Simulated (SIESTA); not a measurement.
SIESTA 5.4.2, DFT, PBE, numerical atomic orbitals DZP, PseudoDojo PBE standard norm-conserving (rewritten from UPF to PSML): Ba3OsN3 (from the phase in space group 11, mp-1029640) (N6Ba6Os2), 14 atoms, spin-polarised from a ferromagnetic start (2 μB on Os). Basis and mesh were picked for this test and aren't claimed converged.

| Item | Result |
|---|---|
| cell | 8.23, 5.67, 8.23 Å; 90, 120, 90° |
| task | scf |
| k mesh | 4×4×4 |
| PAO.BasisSize | DZP |
| PAO.EnergyShift | 0.01 Ry |
| MeshCutoff | 300 Ry |
| ElectronicTemperature | 300 K |
| MaxSCFIterations | 200 |
| SCF.Mixer.Method | Pulay |
| SCF.DM.Tolerance | 0.0001 |
| Spin | polarized |
| Diag.ParallelOverK | true |
| SolutionMethod | diagon (default) |
| Diag.Algorithm | Divide-and-Conquer (default) |
| SCF.H.Tolerance | 0.001 eV (default) |
| k-points (for each spin) | 44 |
| basis orbitals | 170 |
| electrons | 122 |
| real-space mesh | 80×60×80 |

Settings of this run: SCF.Mixer.Weight = 0.02, SCF.Mixer.History = 6, SCF.Mix.Spin = all, SCF.Mix = Hamiltonian, SCF.Mixer.Variant = stable; 2 ranks.

```tsv
iteration	FreeEng (eV)	dDmax	dHmax (eV)
1	-11699.007912	0.792806	22.973181
2	-11709.129891	0.021308	20.504440
3	-11753.287321	0.413051	6.522841
4	-11716.770426	0.260951	25.727218
5	-11750.126109	0.290873	10.893294
6	-11757.699316	0.254712	4.667765
7	-11755.067564	0.289587	6.885623
8	-11758.047515	0.214863	3.830880
9	-11758.959222	0.065279	1.046890
10	-11758.823857	0.104404	1.629724
11	-11758.996230	0.017387	0.657865
12	-11758.893263	0.025171	1.294964
13	-11759.098632	0.060038	0.151204
14	-11759.093606	0.011441	0.227148
…	…	…	…
20	-11759.106191	0.001964	0.045255
21	-11759.106244	0.000615	0.032082
22	-11759.106492	0.001513	0.025991
23	-11759.106531	0.000238	0.024112
24	-11759.106791	0.000707	0.016829
25	-11759.106844	0.000317	0.016570
26	-11759.106899	0.000388	0.013774
27	-11759.107038	0.000686	0.008841
…	…	…	…
32	-11759.107138	0.000525	0.004483
33	-11759.107138	0.000026	0.004299
34	-11759.107140	0.000289	0.002356
35	-11759.107140	0.000010	0.002237
36	-11759.107142	0.000092	0.001277
37	-11759.107143	0.000040	0.001128
38	-11759.107143	0.000029	0.001083
39	-11759.107144	0.000090	0.000907
```

It converged after 39 SCF iterations.

### Question
Which change of one setting makes this cycle converge in far fewer steps?

### Answer
This is not unique; one that fits is SCF.Mixer.Weight = 0.25 (15 SCF iterations) or SCF.Mixer.Weight = 0.5 (16 SCF iterations), all else kept. The other changes of this size gave: SCF.Mixer.Weight = 0.05 (24); SCF.Mixer.Weight = 0.01 (57). The first change moves the result by: energy equal as printed, forces (largest component) 0.79 meV/Å, pressure under 0.001 GPa, site moments under 0.001 μB. Counts are of single runs.
